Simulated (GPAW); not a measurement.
## Identify the compound from its spectrum

Method: GPAW, LDA, RPA, without spin-orbit coupling, line width 0.15 eV (Lorentzian); metals get a typed carrier damping. The response is along the first axis of the cell.

| E (eV) | Im ε |
| --- | --- |
| 0.00 | 0.00 |
| 0.50 | 0.02 |
| 1.00 | 0.04 |
| 1.50 | 0.08 |
| 2.00 | 0.15 |
| 2.50 | 0.47 |
| 3.00 | 1.93 |
| 3.50 | 2.28 |
| 4.00 | 5.12 |
| 4.50 | 2.42 |
| 5.00 | 6.48 |
| 5.50 | 3.49 |
| 6.00 | 5.79 |
| 6.50 | 2.27 |
| 7.00 | 0.99 |
| 7.50 | 1.58 |
| 8.00 | 2.10 |
| 8.50 | 2.12 |
| 9.00 | 4.06 |
| 9.50 | 4.38 |
| 10.00 | 3.91 |

Problem. All candidates were run at this level. Which one is shown?
A. BaTiO3 (Pm-3m)
B. KZnF3 (Pm-3m)
C. KTaO3 (Pm-3m)

Solution. C. KTaO3 (Pm-3m): ε∞ = 4.96 along the first axis, strongest peak along the first axis at 5.03 eV. The others: BaTiO3 (Pm-3m), ε∞ = 6.30 along the first axis, strongest peak along the first axis at 3.96 eV; KZnF3 (Pm-3m), ε∞ = 2.31 along the first axis, strongest peak along the first axis at 12.96 eV.

Measured cost of this study's runs, whether or not they are used above (GPAW, LDA, 5 atoms, cutoff 500 eV), all on 1 thread of Arm Neoverse V2, shared host:

| run | formula | k-mesh | local-field cutoff | runs | wall time |
| --- | --- | --- | --- | --- | --- |
| SCF | KTaO3 | 6×6×6 | – | 5 | 13 to 15 s each |
| states at fixed density | KTaO3 | 8×8×8 | – | 5 | 53 to 64 s each |
| dielectric function | KTaO3 | 8×8×8 | 50 eV | 1 | 11 s |
| SCF | BaTiO3 | 6×6×6 | – | 5 | 16 to 19 s each |
| states at fixed density | BaTiO3 | 8×8×8 | – | 5 | 57 to 69 s each |
| dielectric function | BaTiO3 | 8×8×8 | 50 eV | 1 | 12 s |
| SCF | KZnF3 | 6×6×6 | – | 1 | 14 s |
| states at fixed density | KZnF3 | 8×8×8 | – | 1 | 59 s |
| dielectric function | KZnF3 | 8×8×8 | 50 eV | 1 | 9.9 s |
| states at fixed density | KZnF3 | 6×6×6 | – | 1 | 37 s |

Each time is that of one step. Some steps read the files of earlier runs, which need not all be listed here.
